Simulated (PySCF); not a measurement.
Gas-phase reaction: BCl2OH + OH ⇌ BOCl + H2O + Cl

Computed with PySCF and rigid-rotor harmonic-oscillator thermochemistry at 1 bar. † marks an energy on the PBE0/def2-TZVP geometry and frequencies; other levels use their own. MP2 and CCSD(T) freeze the core. 6-31G* has spherical d functions here. Open shells (unrestricted): OH (multiplicity 2, electronic degeneracy 4), Cl (multiplicity 2, electronic degeneracy 6); the rest are closed-shell singlets. Spin-orbit splitting is ignored; it lowers the true energy and changes the entropy of OH, Cl. B3LYP is the form with VWN-RPA correlation. BCl2OH: computed as isolated molecules; such fragments, hydroxides, amides, oligomers or adducts are transient or little studied in the gas. MP2 isn't extrapolated to the basis-set limit; its ΔH°(298 K) is 71.7 kJ in def2-SVP and 75.9 kJ in def2-TZVPP. CCSD(T) isn't extrapolated to the basis-set limit; its ΔH°(298 K) is 83.8 kJ in def2-SVP and 87.1 kJ in def2-TZVPP. The harmonic model lacks anharmonicity and excited electronic states, which grow with temperature; levels with a mode under 35 cm⁻¹ are left out. Internal rotation in BCl2OH is treated as a harmonic vibration of one conformer, which makes the entropy rough.

ΔH° and ΔS° at 298 K: B3LYP/def2-TZVP† 80 kJ, 114 J/K; CCSD(T)/def2-SVP† 84 kJ, 114 J/K; HF/6-31G* 127 kJ, 115 J/K; MP2/def2-TZVPP† 76 kJ, 114 J/K; r2SCAN/def2-TZVP† 116 kJ, 114 J/K.

With the heat capacities included, give log10 K (1 bar) at 800, 1000, 1400, 2000, 2500 K from B3LYP/def2-TZVP†, CCSD(T)/def2-SVP†, HF/6-31G*, MP2/def2-TZVPP†, r2SCAN/def2-TZVP†.


```csv
T (K),B3LYP/def2-TZVP†,CCSD(T)/def2-SVP†,HF/6-31G*,MP2/def2-TZVPP†,r2SCAN/def2-TZVP†
800,0.7,0.5,-2.3,1.0,-1.6
1000,1.7,1.5,-0.7,1.9,-0.1
1400,2.8,2.7,1.2,3.0,1.5
2000,3.7,3.6,2.5,3.8,2.7
2500,4.0,4.0,3.1,4.1,3.3
```
